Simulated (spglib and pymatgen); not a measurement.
CaCoGeO$_{4}$: one structure

The cell below is in an arbitrary setting: basis, origin, orientation and order of atoms are not standard.

```yaml
crystal:
  lattice:
    - [11.39349, 6.47101, 5.05886]
    - [-11.39349, 6.47101, 0.00000]
    - [11.39349, 0.00000, 5.05886]
  atoms:
    - { symbol: Ca, position: [0.66433, 0.02547, 0.93163] }
    - { symbol: Ca, position: [0.68685, 0.00295, 0.38659] }
    - { symbol: Ca, position: [0.73659, 0.45321, 0.83685] }
    - { symbol: Ca, position: [0.71407, 0.47573, 0.38189] }
    - { symbol: Co, position: [0.70046, 0.73934, 0.88424] }
    - { symbol: Co, position: [0.70046, 0.73934, 0.38424] }
    - { symbol: Co, position: [0.20046, 0.73934, 0.88424] }
    - { symbol: Co, position: [0.20046, 0.73934, 0.38424] }
    - { symbol: Ge, position: [0.10887, 0.08093, 0.89970] }
    - { symbol: Ge, position: [0.44431, 0.24549, 0.06426] }
    - { symbol: Ge, position: [0.95661, 0.23319, 0.70422] }
    - { symbol: Ge, position: [0.29205, 0.39775, 0.86878] }
    - { symbol: O, position: [0.74762, 0.15923, 0.60620] }
    - { symbol: O, position: [0.14353, 0.04627, 0.69191] }
    - { symbol: O, position: [0.65330, 0.31945, 0.16228] }
    - { symbol: O, position: [0.31352, 0.15923, 0.04030] }
    - { symbol: O, position: [0.64501, 0.54479, 0.18895] }
    - { symbol: O, position: [0.30578, 0.88402, 0.00487] }
    - { symbol: O, position: [0.08740, 0.31945, 0.72818] }
    - { symbol: O, position: [0.75768, 0.43212, 0.60107] }
    - { symbol: O, position: [0.54916, 0.85769, 0.30466] }
    - { symbol: O, position: [0.11506, 0.85769, 0.73876] }
    - { symbol: O, position: [0.75591, 0.93389, 0.57953] }
    - { symbol: O, position: [0.25739, 0.43241, 0.07657] }
    - { symbol: O, position: [0.28586, 0.62099, 0.02972] }
    - { symbol: O, position: [0.64324, 0.04656, 0.16741] }
    - { symbol: O, position: [0.85176, 0.62099, 0.46382] }
    - { symbol: O, position: [0.09514, 0.59466, 0.76361] }
```

### Question
Reduce this cell to its standard setting and name the space group.

### Answer
Orthorhombic, point group mmm, Pearson symbol oP28; the primitive cell holds 28 atoms. Sites, in one of the equivalent choices of origin:

Space group Pnma (No. 62); a = 11.393 Å, b = 6.471 Å, c = 5.059 Å, α = 90.00°, β = 90.00°, γ = 90.00°

| atom | site | symmetry | x | y | z |
|---|---|---|---|---|---|
| Ca | 4c | .m. | 0.2251 | 0.2500 | 0.5113 |
| Co | 4a | -1 | 0.0000 | 0.0000 | 0.0000 |
| Ge | 4c | .m. | 0.4177 | 0.2500 | 0.0761 |
| O | 4c | .m. | 0.0813 | 0.7500 | 0.2259 |
| O | 8d | 1 | 0.3492 | 0.0330 | 0.2309 |
| O | 4c | .m. | 0.0562 | 0.2500 | 0.2507 |

The structure is the DFT-relaxed one (GGA, GGA+U or r2SCAN) of Materials Project entry mp-1213999. Worked out with spglib and pymatgen to 0.01 Å.
